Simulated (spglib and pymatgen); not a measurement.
This cell was written in a non-standard basis with a shifted origin.

```
CELL_PARAMETERS angstrom
      4.42505    -4.42505     9.95037
      4.42505     0.00000     0.00000
      0.00000     0.00000     9.95037
ATOMIC_POSITIONS crystal
  Ge 0.40604 0.11731 0.63821
  Ge 0.90604 0.61731 0.50529
  Ge 0.40604 0.61731 0.27113
  Ge 0.90604 0.11731 0.13821
  La 0.90604 0.61731 0.89375
  La 0.40604 0.61731 0.88267
  Pd 0.90604 0.11731 0.63821
  Pd 0.40604 0.11731 0.13821
  Rh 0.40604 0.61731 0.51686
  Rh 0.90604 0.61731 0.25956
```

### Question
Find the space group, the conventional cell and the occupied Wyckoff positions.

### Answer
Tetragonal, point group 4/mmm, Pearson symbol tP10; the primitive cell holds 10 atoms. Sites, in one of the equivalent choices of origin:

Space group P4/nmm, origin choice 1 (No. 129); a = b = 4.425 Å, c = 9.950 Å, α = β = γ = 90.00°

```tsv
atom	site	symmetry	x	y	z
La	2c	4mm	0.0000	0.5000	0.2555
Ge	2c	4mm	0.5000	0.0000	0.1329
Ge	2b	-4m2	0.5000	0.5000	0.5000
Pd	2a	-4m2	0.0000	0.0000	0.0000
Rh	2c	4mm	0.5000	0.0000	0.3787
```

Coordinates from mp-1222840 of the Materials Project (computed, not measured). By spglib and pymatgen, symprec 0.01 Å.
